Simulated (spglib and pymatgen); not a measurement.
Cs$_{2}$TlCl$_{5}$ in Pnma

Space group Pnma (No. 62); a = 9.418 Å, b = 7.530 Å, c = 15.071 Å, α = β = γ = 90.00°

```csv
atom,site,symmetry,x,y,z
Cs,4c,.m.,0.0316,0.7500,0.2026
Cs,4c,.m.,0.1757,0.2500,0.4216
Tl,4c,.m.,0.1875,0.2500,0.0700
Cl,4a,-1,0.0000,0.0000,0.0000
Cl,8d,1,0.1573,0.0069,0.6238
Cl,4c,.m.,0.2026,0.7500,0.4151
Cl,4c,.m.,0.0251,0.2500,0.2020
```

All Cs atoms are moved by 0.15 Å along [001], the rest is kept.

### Question
Give the symmetry of the changed crystal and its independent sites.

### Answer
Orthorhombic, point group mm2 (order 4, from 8), Pearson symbol oP32. Sites in one of the equivalent settings:

Space group Pmn2₁ (No. 31); a = 7.530 Å, b = 9.418 Å, c = 15.071 Å, α = 90.00°, β = 90.00°, γ = 90.00°

```csv
atom,site,symmetry,x,y,z
Cs,2a,m..,0.0000,0.2184,0.6927
Cs,2a,m..,0.5000,0.2816,0.2874
Cs,2a,m..,0.0000,0.9257,0.4117
Cs,2a,m..,0.0000,0.4257,0.0684
Tl,2a,m..,0.0000,0.9375,0.0700
Tl,2a,m..,0.0000,0.4375,0.4300
Cl,4b,1,0.2500,0.2500,0.5000
Cl,4b,1,0.2569,0.0927,0.1238
Cl,4b,1,0.2569,0.5927,0.3762
Cl,2a,m..,0.0000,0.0474,0.9151
Cl,2a,m..,0.5000,0.4526,0.0849
Cl,2a,m..,0.0000,0.7751,0.2020
Cl,2a,m..,0.0000,0.2751,0.2980
```

The structure is the DFT-relaxed one (GGA, GGA+U or r2SCAN) of Materials Project entry mp-541696. Worked out with spglib and pymatgen to 0.01 Å.
